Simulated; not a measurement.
Unnamed-code run on MgH₂ (P1, 6 atoms in the cell): self-consistent single point

Level of theory: PBE0, PAW files made with PBE (plane waves; the unnamed code).

This input was run:

Input for the unnamed code:
```yaml
crystal:
  lattice:
    - [4.47669000, 0.00000000, 0.00000000]
    - [0.00000000, 4.47669000, 0.00000000]
    - [0.00000000, 0.00000000, 2.99254000]
  atoms:
    - { symbol: Mg, position: [0.50411200, 0.48856500, 0.47744600] }
    - { symbol: Mg, position: [0.01174200, 0.01331400, 0.00468400] }
    - { symbol: H, position: [0.68590500, 0.68239800, -0.00284300] }
    - { symbol: H, position: [0.29544500, 0.31194900, 0.01385000] }
    - { symbol: H, position: [0.80524100, 0.20249200, 0.49458400] }
    - { symbol: H, position: [0.19755500, 0.80128200, 0.51227900] }
basis:
  ecutwfc: 420.0 eV
kpoints:
  mp_grid: { grid: [4, 4, 6] }
hamiltonian:
  xc: pbe0
  pseudopotentials: { paw: { folder: ./paw }, kind: paw }
scf:
  occupations: { method: fixed }
output:
  forces: true
  eigenvalues: true
  stress: true
```

Log, with long lists cut:

```
WARN output.stress: scf.convergence.dr2_threshold = 1e-7 eV (the SCF's general default) is looser than the 6e-10 eV advised for a printed stress (1e-10 eV for …
WARN output.stress: scf.exx.energy_threshold = 1e-6 eV is looser than the 6e-8 eV advised for a stress under a hybrid functional (1e-8 eV for each atom of the …
WARN dft: RAYON_NUM_THREADS=1 ignored (pool sized by the plan → 1); use --threads N
Pseudopotentials: kind: paw
Pseudopotential: Mg, paw, valence charge 10
Pseudopotential: H, paw, valence charge 1
davidson cushion auto → on  (no smearing: the cushion is to keep the highest requested band from converging to the state above it …
Crystal: 6 atoms, lattice volume = 59.973 Å³
Basis set: ecut = 420 eV, 1179 PW (Γ), exchange–correlation on 60×60×48 points (8 copies of the dense FFT grid, shifted against one another)
Bands: 18, of which v1, the nominal top of the filled ones, is band 12 counted from 1 (11 counted from 0)
Symmetry: 1 space group operations
Space group: P1 (ITA 1), of the structure as read, at distance tolerance 3.9e-5 Å
k-points: 52 of 96 (time reversal used)
PAW frozen core: Mg, regenerated for the run's functional, and the local potential with it
Initial density: superposition of atomic densities (chi_scale 0.1, normalization cell, long waves kept (reshape's long-wave potential 0.00 eV rms))
Initial wavefunctions: pseudopotential atomic-orbital guess
Eigensolver: davidson
Functional: x = pbe(κ = 0.804, μ = 0.2195149727645171), c = pbe(β = 0.06672455060314922), warm-up for x = 0.75 pbe(κ = 0.804, μ = 0.2195149727645171) + 0.25 exact, c = pbe(β = 0.06672455060314922)
   [... inner SCF lines left out ...]
SCF 1 stopped early in 4 iterations: F = -3912.094325 eV  dr2 = 2.21e-4
Functional: x = 0.75 pbe(κ = 0.804, μ = 0.2195149727645171) + 0.25 exact, c = pbe(β = 0.06672455060314922)
Exchange kernel: α = 0.2500, full range, Wigner–Seitz truncation, v(0) = 11009.2911 eV·Å³, q-mesh 4×4×6, nearest image of the exchange supercell L = 17.91 Å, …
SCF 2 stopped early in 6 iterations: F = -3913.339593 eV  dr2 = 7.93e-7
hybrid outer 1: dexx = +5.498e-3 eV, tail = 6.10e-5 eV
Exchange kernel: α = 0.2500, full range, Wigner–Seitz truncation, v(0) = 11009.2911 eV·Å³, q-mesh 4×4×6, nearest image of the exchange supercell L = 17.91 Å, …
SCF 3 converged in 4 iterations: F = -3913.339507 eV  dr2 = 1.24e-9
hybrid outer 2: dexx = +4.446e-7 eV, tail = 3.12e-8 eV, Δε = 2.02e-3 eV (about 9.93e-5 eV left of the loop's levels), ΔF = 5.71e-4 eV/Å (tail 3.79e-4)
hybrid SCF converged: 2 outer / 10 inner (+4 warm-up), last move |dexx| = 4.45e-7 eV, tail = 3.12e-8 eV
Stability not checked (fock_operator)
Free energy (F): -3913.339507 eV
Frozen-core exchange: fock
Harris-Foulkes:  -3913.339507 eV  (|F-HF|=6.37e-11)
Internal energy: -3913.339507 eV  (E = F + TS)
E sigma→0 (E₀):  -3913.339507 eV
Fermi energy:    0.789274 eV
--- Per-component energies (eV) ---
  E_band       = -832.411991
  E_kinetic    = 196.978772
  E_local      = -3621.211370  (includes V_loc(G=0)·N_el)
  E_nonlocal   = 389.971940
  E_hartree    = 1246.296532
  E_xc         = -69.771991
  E_vxc        = -90.127355  (∫ρ·V_xc dr)
  E_exx        = -120.222785  (= α·E_x^exact, valence–valence)
  E_paw        = -505.102747  (= ΣΔE_a)
  E_vpaw       = 39.832826  (= ΣTr[D̂ρ^β])
  E_aug_tail   = -0.004556  (compensation charges beyond the density's cutoff)
  E_ewald      = -1430.204324
  E_core_change = -0.068978  (= ΣΔE_core)
  E_smearing   = -0.000000  (= −TS)
  E_closure    = 0.000000  (closes the sum)
  Σ components = -3913.339507   (vs F -3913.339507, Δ=0.00e0)
--- Forces (eV/Å), atoms counted from 1 ---
  atom   1  Mg    -0.12302188     0.39230013     0.50600525
  atom   2  Mg    -0.33108660    -0.53956236    -0.02882436
  atom   3  H      0.31219816     0.33434851    -0.16373149
  atom   4  H      0.07340289    -0.05058322    -0.31794605
  atom   5  H      0.12968736    -0.24162317     0.09858403
  atom   6  H     -0.06116162     0.10513857    -0.09407913
  max |Σ_I F_I| component: 1.85e-5 eV/Å
--- Stress (GPa, compression-positive) ---
        1.065662       0.276890       0.021979
        0.276891       0.855197       0.185918
        0.021982       0.185916       0.793648
  P = ⅓ Tr σ = 0.9048 GPa (9.048 kbar)
  The stress holds the Pulay correction. Without it, at fixed plane waves, as pw.x and ABINIT print it: P = 0.8156 GPa
--- Band table (eV; the first three rows and the last of 52) ---
  k-point 0: bands = ["-77.6152", "-77.4348", "-42.5239", "-42.5100", "-42.4889", "-42.3465", "-42.3298", "-42.3059", "-6.4607", "-0.8893", "-0.7825", "0.3499", "7.2283", "7.9075", "12.0561", "12.2215", "13.9084", "14.4395"]
  k-point 1: bands = ["-77.6145", "-77.4342", "-42.5226", "-42.5092", "-42.4980", "-42.3451", "-42.3290", "-42.3154", "-5.9891", "-0.5875", "-0.4815", "0.3086", "7.7136", "8.0776", "11.0830", "12.2377", "12.4182", "13.5529"]
  k-point 2: bands = ["-77.6132", "-77.4328", "-42.5209", "-42.5158", "-42.5070", "-42.3428", "-42.3341", "-42.3275", "-4.6263", "-0.6083", "0.2015", "0.2987", "8.0329", "9.1669", "10.5721", "10.8320", "11.0189", "11.6169"]
  k-point 51: bands = ["-77.6125", "-77.4321", "-42.5269", "-42.5178", "-42.5066", "-42.3452", "-42.3400", "-42.3270", "-1.4189", "-1.3003", "-0.2927", "-0.1924", "6.4381", "6.5745", "6.8168", "6.8889", "16.0661", "16.3967"]
```

The run converged, with 14 iterations in all over 3 SCF loops.

The starting cell comes from a database of computed structures (which also holds hypothetical and non-ambient phases and stackings), without a prior relaxation at this level. Its atoms were displaced at random from the sites of space group no. 136. The unnamed code's pressure includes its estimate of the finite-basis (Pulay) stress.

Cost on one core of a shared machine: roughly 2 min.
